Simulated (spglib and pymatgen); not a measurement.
**PmMg₂ in Fd-3m**

Space group Fd-3m, origin choice 1 (No. 227); a = 8.638 Å, b = 8.638 Å, c = 8.638 Å, α = 90.00°, β = 90.00°, γ = 90.00°

```
atom  site  symmetry       x       y       z
----  ----  --------  ------  ------  ------
Pm      8a      -43m  0.0000  0.0000  0.0000
Mg     16d      .-3m  0.6250  0.6250  0.6250
```

In the conventional cell, repeated periodically, the Pm atom at (0.0000, 0.0000, 0.0000) of the first cell is removed; no atom relaxes.

Task: Which space group has the crystal after this change?

Result: Cubic, point group -43m (order 24, from 48), Pearson symbol cP23. Sites in one of the equivalent settings:

Space group P-43m (No. 215); a = b = c = 8.6376 Å, α = β = γ = 90.00°

```json
[
 {"atom": "Pm", "site": "4e", "symmetry": ".3m", "x": "0.2500", "y": "0.2500", "z": "0.2500"},
 {"atom": "Pm", "site": "3c", "symmetry": "-42.m", "x": "0.0000", "y": "0.5000", "z": "0.5000"},
 {"atom": "Mg", "site": "12i", "symmetry": "..m", "x": "0.1250", "y": "0.1250", "z": "0.6250"},
 {"atom": "Mg", "site": "4e", "symmetry": ".3m", "x": "0.6250", "y": "0.6250", "z": "0.6250"}
]
```

Structure: Materials Project mp-1186620, relaxed with DFT. By spglib and pymatgen, symprec 0.01 Å.
